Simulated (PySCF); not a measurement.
A structure optimised at PBE-D3(BJ)/def2-SVP, used in a PySCF frequency run:

```xyz
12

C      2.1391    -0.0839    -0.0528
C      0.7315    -0.6553    -0.0701
O      0.0798    -0.5946     1.2220
Si    -1.3108     0.3075     0.7855
C     -0.2866     0.1828    -0.9020
O     -0.2461     0.5191    -2.0570
H      2.5704    -0.1224    -1.0731
H      2.1303     0.9705     0.2895
H      2.7839    -0.6680     0.6326
H      0.7421    -1.7064    -0.4488
H     -2.6043    -0.4532     0.9131
H     -1.4440     1.6164     1.5181
```

**Question.** Write its SMILES and formula.

**Answer.** C[C@H]1O[SiH2]C1=O, C3H6O2Si

**Question.** What are its rotational constants (standard atomic weights)?

**Answer.** 3.8342, 2.9410, 1.8382 GHz
